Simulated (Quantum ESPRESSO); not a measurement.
Habitual settings against a tight run: BeTe (F-43m, 2 atoms in the cell)

Self-consistent single point.

```xyz
2
Lattice="0.0000 2.8674 2.8674 2.8674 0.0000 2.8674 2.8674 2.8674 0.0000" Properties=species:S:1:pos:R:3 pbc="T T T"
Be     0.0000     0.0000     0.0000
Te     4.3011     4.3011     4.3011
```

Level of theory: PBE, PseudoDojo standard norm-conserving (PBE) pseudopotentials (plane waves; Quantum ESPRESSO).

Base settings: ecutwfc = 90 Ry; occupations = fixed; potentials = {Be: Be.upf, Te: Te.upf}; K_POINTS = automatic 8 8 8 0 0 0; nbnd = 16; conv_thr = 1e-09 Ry; mixing_beta = 0.7.

Tight run (finer mesh or higher cutoff; not a proven limit): ecutwfc: 90 Ry → 126 Ry; conv_thr: 1e-09 Ry → 7.3e-11 Ry; K_POINTS: automatic 8 8 8 0 0 0 → automatic 11 11 11 0 0 0. It gave top of the valence band (on the code's own zero) 7.01 eV; gap on the k-point mesh 2.13 eV; pressure -1.92 GPa.

Quick runs, as changes from the base:
- A: the base itself
- B: ecutwfc: 90 Ry → 45 Ry; K_POINTS: automatic 8 8 8 0 0 0 → automatic 4 4 4 0 0 0; potentials: PseudoDojo standard norm-conserving (LDA) [LDA (PW92)]
- C: ecutwfc: 90 Ry → 45 Ry; occupations: fixed → smearing; nbnd: 16 → default; K_POINTS: automatic 8 8 8 0 0 0 → automatic 8 8 8 1 1 1; smearing: default → methfessel-paxton; degauss: default → 0.0147 Ry; potentials: PseudoDojo standard norm-conserving (LDA) [LDA (PW92)]
- D: ecutwfc: 90 Ry → 63 Ry; occupations: fixed → smearing; nbnd: 16 → default; smearing: default → marzari-vanderbilt; degauss: default → 0.019992 Ry
- E: ecutwfc: 90 Ry → 63 Ry; occupations: fixed → smearing; nbnd: 16 → default; K_POINTS: automatic 8 8 8 0 0 0 → automatic 4 4 4 0 0 0; smearing: default → gaussian; degauss: default → 0.0099958 Ry; potentials: PseudoDojo standard norm-conserving (LDA) [LDA (PW92)]
- F: conv_thr: 1e-09 Ry → 7.3e-05 Ry; K_POINTS: automatic 8 8 8 0 0 0 → automatic 4 4 4 0 0 0

Dashes: energy of B, C, E, another energy zero.

Gaps are read on each run's own mesh, which may miss the band edges.

† marks runs with another functional, U, potentials or spin treatment: their distance from the tight run is not a convergence error alone.

The count of work is k-points × plane waves × bands × iterations; it is no time. 

The starting cell comes from a database of computed structures (which also holds hypothetical and non-ambient phases and stackings), without a prior relaxation at this level. Its lattice was rescaled by a random factor within 2.5 % of one. Spin-orbit coupling is off.

```tsv
run	energy less tight (meV/atom)	pressure less tight (GPa)	gap on the mesh less tight (eV)	count of work / tight
A	1.0	0.00	-0.019	0.31
B†	–	-176.23	-0.121	0.031
C†	–	-176.74	0.085	0.20
D	82.2	-5.82	-0.020	0.16
E†	–	-8.45	-0.141	0.045
F	36.8	0.50	-0.031	0.049
```

Among the runs at the tight run's level, the energy misses run from 1.0 to 82.2 meV/atom.
